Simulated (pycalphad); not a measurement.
**Phase fractions of Al-13.83W (at.%)**

All values are pycalphad results on the COST 507 light-alloy database (1999) (1 atm), not direct measurements. These are 1990s assessments: newer ones move some temperatures and phases. Phase fractions are per mole of atoms.

```
T (K)  liquid   AL4W   AL5W  AL12W
-----  ------  -----  -----  -----
1650    1.000      -      -      -
1550    0.453  0.547      -      -
1450      [?]    [?]      -      -
1350    0.329  0.671      -      -
1250    0.318  0.682      -      -
1050    0.171      -  0.829      -
950         -      -  0.684  0.316
850         -      -  0.684  0.316
750         -      -  0.684  0.316
650         -      -  0.684  0.316
550         -      -  0.684  0.316
```

Problem. What belongs in the gaps?

Solution. 
- 1450, liquid: 0.356
- 1450, AL4W: 0.644

Database names, with the compositions (at.%) that they take in these runs: AL4W: Al 80 W 20; AL5W: Al 83 W 17; AL12W: Al 92 W 8.
